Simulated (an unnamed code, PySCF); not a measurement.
Gas-phase reaction (SMILES): [CH3][Ge]([CH3])([CH3])[F] [fluoro(trimethyl)germane] -> [CH3] (CH3) + [CH3][Ge]([CH3])[F]; the C-Ge bond at the site shown breaks (other sites are not compared here).

Each molecule is optimised on its own at B3LYP-D3(BJ)/def2-TZVP (unnamed code). Cores are frozen in the correlated levels unless marked. Open shells are spin-unrestricted. Spin-orbit coupling is left out. Frozen are the shells of the preceding noble gas and the d and f shells that filled before the atom's block. No relativistic terms. CBS(X,Y): correlation extrapolated as X^-3; Hartree-Fock from the larger set. Thermal terms are rigid-rotor harmonic-oscillator values from B3LYP-D3(BJ) frequencies (PySCF) at 298.15 K and 1 atm. 1 Eh = 627.5095 kcal/mol. Electronic entropy comes from spin alone.

| species | E, CCSD(T)/CBS(cc-pVTZ,cc-pVQZ) (unnamed code) (Eh) | E, r2SCAN-D4/def2-TZVPD (unnamed code + dftd4) (Eh) | H - E (Eh) | G - E (Eh) |
|---|---|---|---|---|
| [CH3][Ge]([CH3])([CH3])[F] | -2294.95877 | -2296.62038 | 0.12154 | 0.07886 |
| [CH3] (CH3) | -39.77878 | -39.82813 | 0.03371 | 0.01164 |
| [CH3][Ge]([CH3])[F] | -2255.04074 | -2256.66458 | 0.08191 | 0.04208 |

Problem. Work out ΔE and ΔH, ΔG, ΔS and the equilibrium constant at 298.15 K at the first level, then ΔH at the second.

Solution. 
1. ΔE = [(-39.77878) + (-2255.04074)] - [(-2294.95877)] = 0.13925 Eh = 87.4 kcal/mol at CCSD(T)/CBS(cc-pVTZ,cc-pVQZ).
2. The terms H - E add up to -0.00592 Eh, so ΔH = (0.13925 + (-0.00592))×627.5095 = 83.7 kcal/mol.
3. The terms G - E add up to -0.02514 Eh, so ΔG = 71.6 kcal/mol, and ΔS = (-0.00592 - (-0.02514))×627509.5/298.15 = 40.5 cal/(mol K).
4. log10 K = -ΔG/(RT ln 10) = -52.5, with RT ln 10 = 1.3642 kcal/mol.
5. With ΔH and ΔS taken as constant, ΔG changes sign near ΔH/ΔS = 2070 K, a rough figure that leaves out heat capacities.
6. At r2SCAN-D4/def2-TZVPD the same steps give ΔE = 80.1 and ΔH = 76.4 kcal/mol, a shift of -7.3 from the first level.
7. These values are not checked against measurement here, since the tables used lack a sound gas-phase enthalpy of formation for at least one species.
